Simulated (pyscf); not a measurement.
9 silicon, germanium or tin steps of one kind (four-centre exchange, closed-shell): barrier in eV, from the separated reactants or the lowest minimum found. Optimised with ωB97X-D3(BJ)/def2-SVP in PySCF. Functionals in def2-TZVP; the last column is ωB97M-D3(BJ)/def2-TZVP. Rows were drawn at random from the steps of this kind and element class whose saddle was verified and whose references are stable.

| step | PBE | M06-2X | r²SCAN | ωB97M-D3(BJ) |
|---|---|---|---|---|
| HO–Si(OH)(OH)–OH + HO–SiH₃ → HO–SiH₂–O–Si(OH)(OH)–OH + H₂ | 1.19 | 1.33 | 1.19 | 1.30 |
| SiH₄ + H₃Si–SeH → H₃Si–Se–SiH₃ + H₂ | 1.65 | 1.89 | 1.73 | 1.98 |
| H₂O + HO–SiH(OH)–F → HO–Si(OH)(OH)–F + H₂ | 1.17 | 1.37 | 1.20 | 1.36 |
| H₃Sn–SnH₃ + HBr -> Br–SnH₃ + SnH₄ | 1.25 | 1.25 | 1.28 | 1.59 |
| HN=SiH₂ + SiH₄ → H₂Si=N–SiH₃ + H₂ | 1.34 | 1.50 | 1.38 | 1.55 |
| H₂O + HO–SiH(F)–F → HO–Si(OH)(F)–F + H₂ | 1.10 | 1.27 | 1.10 | 1.28 |
| H₃Ge–SnH₃ + HF → F–GeH₂–SnH₃ + H₂ | 1.34 | 1.55 | 1.44 | 1.62 |
| H₂C=CH–SiH₃ + HCl -> H₂C=CH–SiH₂–Cl + H₂ | 1.21 | 1.42 | 1.27 | 1.47 |
| HO–SiH₂–CH₂–O–SiH₃ + H₂ -> H₃C–O–SiH₃ + HO–SiH₃ | 2.44 | 2.88 | 2.57 | 2.78 |

Differences from the last column (eV): PBE: mean -0.25, median -0.26, mean size 0.25, lower in 9 of 9; M06-2X: mean -0.05, median -0.05, mean size 0.08, lower in 6 of 9; r²SCAN: mean -0.20, median -0.18, mean size 0.20, lower in 9 of 9. PBE is closest for row 1 (0.11 eV apart) and farthest for row 9 (0.34 eV). PBE, r²SCAN and M06-2X carry no added dispersion term. The last column is a level with limits of its own. Each barrier is that of the saddle found. Elements up to Kr have no core potential and no relativistic terms here. Elements past Kr carry the def2 core potentials, without spin-orbit coupling.
